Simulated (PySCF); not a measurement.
Gas-phase reaction: CH3C(CH3)2CH3 + C → 2 C3H6 (propylene)

Energies from PySCF (xtb for GFN2), thermal terms from the rigid-rotor harmonic-oscillator model, ideal gas at 1 bar. Table values come from the NASA 1993 polynomials. † marks an energy on the PBE0/def2-TZVP geometry and frequencies; other levels use their own. 6-31G* has spherical d functions here. Open shells (unrestricted): C (multiplicity 3, electronic degeneracy 9); the rest are closed-shell singlets. GFN2 has no spin-polarisation term. Spin-orbit splitting is ignored; it lowers the true energy and changes the entropy of C. B3LYP is the form with VWN-RPA correlation. The harmonic model lacks anharmonicity and excited electronic states, which grow with temperature; levels with a mode under 35 cm⁻¹ are left out. Internal rotation in CH3C(CH3)2CH3, C3H6 (propylene) is treated as a harmonic vibration of one conformer, which makes the entropy rough. The table's entry may be an old estimate for CH3C(CH3)2CH3 (not checked at source).

| level | ΔH°(298 K), kJ | minus table | ΔG°(2500 K), kJ |
|---|---|---|---|
| table | -510.3 | - | -609.1 |
| B3LYP/6-31G* | -515.7 | -5.4 | -641.7 |
| GFN2-xTB | -676.1 | -165.8 | -805.5 |
| PBE/def2-SVP | -559.6 | -49.3 | -687.8 |
| PBE/def2-TZVP† | -561.8 | -51.5 | -684.6 |
| r2SCAN/def2-TZVP† | -514.8 | -4.5 | -637.5 |
| ωB97X-V/def2-TZVP† | -495.6 | 14.7 | -618.4 |
